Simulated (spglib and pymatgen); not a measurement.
# BaTiO₃: one structure

An unreduced description of a crystal follows.

```
BaTiO3
1.0
    2.81067     2.68498    -4.27346
   -9.90451    -8.35342    -7.85811
   -0.74290     5.64122    -0.84877
Ba O Ti
6 18 6
Direct
  0.41665   0.28823   0.68112
  0.76445   0.94193   0.66522
  0.11065   0.78823   0.84512
  0.44265   0.59563   0.98852
  0.76285   0.44193   0.16842
  0.08465   0.09563   0.15252
  0.59995   0.77203   0.82652
  0.59785   0.11133   0.67222
  0.09605   0.11113   0.66802
  0.92735   0.27203   0.66732
  0.59775   0.11183   0.16632
  0.92945   0.61133   0.50022
  0.24385   0.44463   0.65672
  0.73105   0.93923   0.17692
  0.43385   0.27253   0.16142
  0.09345   0.77253   0.33342
  0.28345   0.94463   0.18232
  0.24315   0.44193   0.20782
  0.92805   0.27273   0.16562
  0.28415   0.94193   0.62582
  0.59925   0.77273   0.32962
  0.79625   0.43923   0.65132
  0.43125   0.61113   0.50402
  0.92955   0.61183   0.00712
  0.11635   0.53803   0.59932
  0.73945   0.19193   0.91682
  0.45275   0.84583   0.23432
  0.07455   0.34583   0.40712
  0.78785   0.69193   0.41682
  0.41095   0.03803   0.42652
```

### Question
Find the space group, the conventional cell and the occupied Wyckoff positions.

### Answer
Orthorhombic, point group 222, Pearson symbol oS60; the primitive cell holds 30 atoms. Sites, in one of the equivalent choices of origin:

Space group C222₁ (No. 20); a = 5.777 Å, b = 9.950 Å, c = 14.019 Å, α = β = γ = 90.00°

```
atom  site  symmetry       x       y       z
----  ----  --------  ------  ------  ------
Ba      8c         1  0.4870  0.1660  0.0963
Ba      4b       .2.  0.0000  0.0008  0.7500
Ti      8c         1  0.0209  0.3318  0.3461
Ti      4a       2..  0.9758  0.0000  0.0000
O       8c         1  0.0011  0.1648  0.4199
O       8c         1  0.2522  0.4180  0.0806
O       8c         1  0.2238  0.2564  0.2527
O       8c         1  0.2516  0.4160  0.4192
O       4b       .2.  0.0000  0.4795  0.2500
```

The structure is the DFT-relaxed one (GGA, GGA+U or r2SCAN) of Materials Project entry mp-558125. (spglib and pymatgen; tolerance 0.01 Å.)
